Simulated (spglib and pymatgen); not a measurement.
**Mn2SiNi2Ge in Pmc2₁**

Space group Pmc2₁ (No. 26); a = 3.609 Å, b = 6.997 Å, c = 5.923 Å, α = β = γ = 90.00°

```tsv
atom	site	symmetry	x	y	z
Mn	2b	m..	0.5000	0.0790	0.9647
Mn	2a	m..	0.0000	0.4274	0.0282
Si	2b	m..	0.5000	0.6218	0.2424
Ni	2b	m..	0.5000	0.3179	0.3607
Ni	2a	m..	0.0000	0.1988	0.6480
Ge	2a	m..	0.0000	0.1219	0.2560
```

**Question.** List all atoms of the conventional cell.

**Answer.** 12 atoms, in fractional coordinates:

```csv
atom,x,y,z
Mn,0.5000,0.0790,0.9647
Mn,0.5000,0.9210,0.4647
Mn,0.0000,0.4274,0.0282
Mn,0.0000,0.5726,0.5282
Si,0.5000,0.3782,0.7424
Si,0.5000,0.6218,0.2424
Ni,0.5000,0.3179,0.3607
Ni,0.5000,0.6821,0.8607
Ni,0.0000,0.1988,0.6480
Ni,0.0000,0.8012,0.1480
Ge,0.0000,0.1219,0.2560
Ge,0.0000,0.8781,0.7560
```

Coordinates from mp-1221860 of the Materials Project (computed, not measured). Analysis: spglib and pymatgen, 0.01 Å.
